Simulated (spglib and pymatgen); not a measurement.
Space group Cmmm (No. 65); a = 5.653 Å, b = 8.621 Å, c = 2.814 Å, α = 90.00°, β = 90.00°, γ = 90.00°

```tsv
atom	site	symmetry	x	y	z
Na	2b	mmm	0.0000	0.5000	0.0000
H	4i	m2m	0.0000	0.2156	0.0000
Pd	2a	mmm	0.0000	0.0000	0.0000
Pd	4f	..2/m	0.2500	0.2500	0.5000
```

All H atoms are moved by 0.15 Å along [010], the rest is kept.

### Question
Give the symmetry of the changed crystal and its independent sites.

### Answer
Orthorhombic, point group mm2 (order 4, from 8), Pearson symbol oS12. (No energy is implied.) Sites in one of the equivalent settings:

Space group Amm2 (No. 38); a = 2.8136 Å, b = 5.6531 Å, c = 8.6206 Å, α = β = γ = 90.00°

```csv
atom,site,symmetry,x,y,z
Na,2a,mm2,0.0000,0.0000,0.5000
H,2a,mm2,0.0000,0.0000,0.1982
H,2a,mm2,0.0000,0.0000,0.7670
Pd,2a,mm2,0.0000,0.0000,0.0000
Pd,4e,m..,0.5000,0.2500,0.2500
```

Structure: Materials Project mp-643273, relaxed with DFT. (spglib and pymatgen; tolerance 0.01 Å.)
